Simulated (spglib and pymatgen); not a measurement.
## PmI in P-6m2

```cif
data_IPm
_chemical_formula_sum 'Pm1 I1'
_space_group_name_H-M_alt 'P-6m2'
_space_group_IT_number 187
_space_group_name_Hall 'P -6 2'
_cell_length_a 3.96627
_cell_length_b 3.96627
_cell_length_c 4.60427
_cell_angle_alpha 90.000
_cell_angle_beta 90.000
_cell_angle_gamma 120.000
loop_
_atom_site_label
_atom_site_type_symbol
_atom_site_symmetry_multiplicity
_atom_site_Wyckoff_symbol
_atom_site_fract_x
_atom_site_fract_y
_atom_site_fract_z
_atom_site_occupancy
Pm1 Pm 1 a 0.00000 0.00000 0.00000 1
I1 I 1 d 0.33333 0.66667 0.50000 1
```

Problem. Decompose the zone-centre vibrations into irreducible representations and say which are IR or Raman active.

Solution. Point group -6m2, 2 atoms in the primitive cell, 6 modes. Γ = 2E' + 2A2''. Acoustic: E' + A2''. IR active: E' + A2''. Raman active: E'. Silent: none. (Labels as in phonopy's character tables, standard setting.)

Problem. Which tensor components does the point group allow?

Solution. 
```
Item                                                                                    Value
------------------------  -------------------------------------------------------------------
Point group                                                                              -6m2
Centre of inversion                                                                        no
Chiral (Sohncke) group                                                                     no
Spontaneous polarisation                                                            forbidden
Dielectric tensor                                       2 independent; non-zero ε11, ε22, ε33
Piezoelectric tensor                                    1 independent; non-zero d16, d21, d22
Elastic tensor            5 independent; non-zero C11, C12, C13, C22, C23, C33, C44, C55, C66
```

(Cartesian frame: a along x, b in the xy plane; Voigt indices.)

Structure: Materials Project mp-1186593, relaxed with DFT. Analysis: spglib and pymatgen, 0.01 Å.
